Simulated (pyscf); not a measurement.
A first-order saddle from PySCF, ωB97X-D3(BJ)/def2-SVP:

```xyz
7

C     -0.9794     0.5168    -0.4647
C      0.1141    -0.3575     0.0296
N     -0.4140    -1.5114    -0.0814
H     -1.4450    -0.8616    -0.5330
H     -1.5459     1.0997     0.2734
H     -0.8734     0.9578    -1.4645
H      1.1261    -0.1494     0.4045
```
Charge 0, spin multiplicity 2.

Surface: doublet, charge 0. Lowest wavenumbers (cm⁻¹): 2234i, 439, 749, 833, 895.

### Question
Which two sides does it connect, and which bonds change?

### Answer
H₃C–CH=N• <-> •H₂C–CH=NH, a hydrogen shift read from left to right: C–H broken and H–N formed. At CCSD(T)/def2-TZVPP + ΔMP2(QZVPP) it lies +48.8 kcal/mol from the left side and +46.0 kcal/mol from the right (each side as separated species at their lowest minima found). The same reactants have a lower exit, to CH₃• + HC≡N (no saddle counted: cutting one bond, which may have a small barrier of its own, costs +24.5 kcal/mol at ωB97M-D3(BJ), against +49.8 kcal/mol here). This is the saddle that the search found; another between the same sides may lie lower. The CCSD(T) − MP2 part came from the unnamed code, without density fitting, on the same reference. A UHF reference is spin-contaminated (<S²> up to 0.99), which harms MP2 most.
